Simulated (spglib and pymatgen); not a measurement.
# BaLuCo₄O₇: a form to analyse

The cell below is in an arbitrary setting: basis, origin, orientation and order of atoms are not standard.

```xyz
26
Lattice="-11.2257 -3.2539 3.2001 -4.5740 -0.8126 -4.3134 -7.5437 -8.1355 4.8737" Properties=species:S:1:pos:R:3 pbc="T T T"
Ba   -14.0512    -5.6263     2.0206
Ba   -16.4470   -10.3722     5.4553
Co   -11.0206    -6.8804     3.7016
Co   -10.7279    -5.5651     0.7656
Co   -20.0741   -11.3107     4.8200
Co    -6.4719    -3.2373    -1.8081
Co   -15.8183    -8.9830     2.2463
Co   -18.9204    -8.9136     3.1449
Co    -8.3931    -5.1503     2.9674
Co   -13.5791    -8.5852     4.3580
Lu   -12.4117    -8.8912     0.8972
Lu    -5.4419    -3.3327     1.7759
O    -12.3379    -8.1274     2.9626
O    -16.4579    -6.0420    -0.0073
O    -11.6819    -4.0305     1.4627
O    -12.1136    -6.7869     0.1847
O    -15.4099    -8.1198     3.9312
O    -17.5909    -8.4257     1.6431
O     -6.0838    -2.3475    -0.1323
O     -7.1574    -4.6990     1.5651
O     -9.4854    -5.1126    -0.6302
O    -14.5840    -8.5264     0.8445
O     -9.6910    -6.3924     2.1998
O    -18.8372   -10.8510     3.4216
O    -13.8961    -4.4239    -0.6254
O     -8.2981    -2.7409    -2.2204
```

Reduce this cell to its standard setting and name the space group.

Hexagonal, point group 6mm, Pearson symbol hP26; the primitive cell holds 26 atoms. Sites, in one of the equivalent choices of origin:

Space group P6₃mc (No. 186); a = b = 6.339 Å, c = 10.328 Å, α = β = 90.00°, γ = 120.00°

```json
[
 {"atom": "Ba", "site": "2b", "symmetry": "3m.", "x": "0.6667", "y": "0.3333", "z": "0.4819"},
 {"atom": "Lu", "site": "2b", "symmetry": "3m.", "x": "0.3333", "y": "0.6667", "z": "0.3752"},
 {"atom": "Co", "site": "6c", "symmetry": ".m.", "x": "0.3403", "y": "0.1701", "z": "0.1848"},
 {"atom": "Co", "site": "2a", "symmetry": "3m.", "x": "0.0000", "y": "0.0000", "z": "0.4400"},
 {"atom": "O", "site": "6c", "symmetry": ".m.", "x": "0.1697", "y": "0.3393", "z": "0.4987"},
 {"atom": "O", "site": "2a", "symmetry": "3m.", "x": "0.0000", "y": "0.0000", "z": "0.2401"},
 {"atom": "O", "site": "6c", "symmetry": ".m.", "x": "0.5053", "y": "0.0106", "z": "0.2583"}
]
```

Coordinates from mp-16868 of the Materials Project (computed, not measured). Worked out with spglib and pymatgen to 0.01 Å.
